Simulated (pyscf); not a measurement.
Thermochemistry of product channels of `[O][Na]` [doublet] + `[H]` [doublet] on the triplet surface, in kcal/mol, from CCSD(T)/def2-TZVPP + ΔMP2(QZVPP) energies (ideal gas, 1 atm, RRHO with modes under 100 cm⁻¹ raised to 100, one conformer, R ln 2 for chiral ones without a mode under 150 cm⁻¹). Single points on ωB97X-D3(BJ)/def2-SVP structures (PySCF, gas phase). MP2 and CC: frozen core, UHF for open shells. ΔMP2 is the change of the MP2 total energy from the triple- to the quadruple-zeta basis.

```csv
products,ΔE,ΔH(298 K),ΔG(600 K),ΔG(900 K)
`[NaH]` + `[O]` [triplet],+15.9,+16.7,+16.3,+16.2
`[Na]` [doublet] + `[OH]` [doublet],___,-40.0,-39.2,-38.4
```

Q: What belongs in the gaps?

A: 
- `[Na]` [doublet] + `[OH]` [doublet], ΔE: -44.5

These are energies of the channels, which say nothing of barriers. The CCSD(T) − MP2 part came from the unnamed code, without density fitting, on the same reference. The frozen core leaves the outer d or s,p core shells of the metals and heavy elements correlated in the MP2 and CC values, and def2-TZVPP describes them poorly, which can shift differences by a few kcal/mol. Left out: orbital degeneracy and the spin-orbit lowering of OH, O. The term symbol of open-shell •O–Na was not checked; spin-orbit terms and orbital degeneracy are left out.
